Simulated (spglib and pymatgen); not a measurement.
Film: Y2GaNi2, Immm (No. 71), a = 4.1712 Å, b = 5.3309 Å, c = 8.2487 Å, α = β = γ = 90.00°.

Substrate: TiO2, P4₂/mnm (No. 136), a = b = 4.5998 Å, c = 2.9592 Å, α = β = γ = 90.00°; face (001).

How well do low-index faces of Y2GaNi2 match TiO2 (001)? Give a small common cell within about 3 % in length and 1 % in angle.

One answer among several that fit: lattice matching after Zur and McGill, cells up to 250 Å², about 3 % in length and 1 % in angle, strain as put on the film; geometry alone, chemistry at the interface ignored.

```
film face  film meshes  substrate meshes  area (Å²)  side 1 (Å)  side 2 (Å)  angle (°)  strain 1 (%)  strain 2 (%)
---------  -----------  ----------------  ---------  ----------  ----------  ---------  ------------  ------------
(100)             none                 –          –           –           –          –             –             –
(010)                5                 8      169.3        9.20       18.40       90.0          -0.5          -1.1
(001)             none                 –          –           –           –          –             –             –
(110)             none                 –          –           –           –          –             –             –
```

TiO2: Structure: Materials Project mp-2657, relaxed with DFT.

Structure: Materials Project mp-1070755, relaxed with DFT. By spglib and pymatgen, symprec 0.01 Å.
